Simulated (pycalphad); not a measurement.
Effect of Ti content in W-Ti

CALPHAD calculation (pycalphad, COST 507 light-alloy database (1999)), 1 atm. The database dates from 1999; later assessments differ in places, in temperatures and in the compounds included. Phase fractions are per mole of atoms. Diffusion is slow at the low end, where real alloys seldom reach equilibrium.

### Question
One of these alloys has its liquidus at 3466 K, its solidus at 2799 K, and holds bcc 1.00 at 925 K. Which?
A. W-17.4Ti (at.%)
B. W-69.6Ti (at.%)
C. W-34.8Ti (at.%)
D. W-46.4Ti (at.%)
E. W-23.2Ti (at.%)
F. W-11.6Ti (at.%)

### Answer
A, W-17.4Ti (at.%). The others: W-11.6Ti (at.%), liquidus 3533, solidus 3060; W-23.2Ti (at.%), liquidus 3405, solidus 2618; W-34.8Ti (at.%), liquidus 3294, solidus 2421; W-46.4Ti (at.%), liquidus 3184, solidus 2335; W-69.6Ti (at.%), liquidus 2884, solidus 2230…
